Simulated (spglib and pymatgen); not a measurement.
# CaZn₁₃ in Fm-3c

Space group Fm-3c (No. 226); a = b = c = 12.042 Å, α = β = γ = 90.00°

| atom | site | symmetry | x | y | z |
|---|---|---|---|---|---|
| Ca | 8a | 432 | 0.2500 | 0.2500 | 0.2500 |
| Zn | 96i | m.. | 0.0000 | 0.1797 | 0.1200 |
| Zn | 8b | m-3. | 0.0000 | 0.0000 | 0.0000 |

Question: How many optical modes are there at Γ, of which symmetry, and which show in IR and Raman spectra?

Answer: Point group m-3m, 28 atoms in the primitive cell, 84 modes. Γ = 2A1g + 2A2g + 4Eg + 5T1g + 4T2g + A1u + A2u + 2Eu + 7T1u + 6T2u. Acoustic: T1u. IR active: 6T1u. Raman active: 2A1g + 4Eg + 4T2g. Silent: 2A2g + 5T1g + A1u + A2u + 2Eu + 6T2u. (Labels as in phonopy's character tables, standard setting.)

Question: State what symmetry allows for the dielectric, piezoelectric and elastic tensors.

Answer: 
| Item | Value |
|---|---|
| Point group | m-3m |
| Centre of inversion | yes |
| Chiral (Sohncke) group | no |
| Spontaneous polarisation | forbidden |
| Dielectric tensor | 1 independent; non-zero ε11, ε22, ε33 |
| Piezoelectric tensor | all zero |
| Elastic tensor | 3 independent; non-zero C11, C12, C13, C22, C23, C33, C44, C55, C66 |

(Cartesian frame: a along x, b in the xy plane; Voigt indices.)

The structure is the DFT-relaxed one (GGA, GGA+U or r2SCAN) of Materials Project entry mp-672227. By spglib and pymatgen, symprec 0.01 Å.
